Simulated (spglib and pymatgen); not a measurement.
Input:

```yaml
crystal:
  lattice:
    - [3.17299, -5.81310, 0.00000]
    - [3.17299, 5.81310, 0.00000]
    - [0.00000, 0.00000, 6.29834]
  atoms:
    - { symbol: Sn, position: [0.04950, 0.30472, 0.67533] }
    - { symbol: Sn, position: [0.95050, 0.69528, 0.67533] }
    - { symbol: Sn, position: [0.30472, 0.04950, 0.32467] }
    - { symbol: Sn, position: [0.69528, 0.95050, 0.32467] }
    - { symbol: Sn, position: [0.45050, 0.19528, 0.82467] }
    - { symbol: Sn, position: [0.54950, 0.80472, 0.82467] }
    - { symbol: Sn, position: [0.19528, 0.45050, 0.17533] }
    - { symbol: Sn, position: [0.80472, 0.54950, 0.17533] }
    - { symbol: Ir, position: [0.50000, 0.50000, 0.50000] }
    - { symbol: Ir, position: [0.00000, 0.00000, 0.00000] }
```

### Question
Determine the space group and list the independent atoms.

### Answer
Orthorhombic, point group mmm, Pearson symbol oS20; the primitive cell holds 10 atoms. Sites, in one of the equivalent choices of origin:

Space group Ccce, origin choice 1 (No. 68); a = 6.346 Å, b = 11.626 Å, c = 6.298 Å, α = β = γ = 90.00°

```tsv
atom	site	symmetry	x	y	z
Sn	16i	1	0.3229	0.1276	0.1753
Ir	4a	222	0.0000	0.0000	0.0000
```

Coordinates from mp-1080586 of the Materials Project (computed, not measured). Worked out with spglib and pymatgen to 0.01 Å.
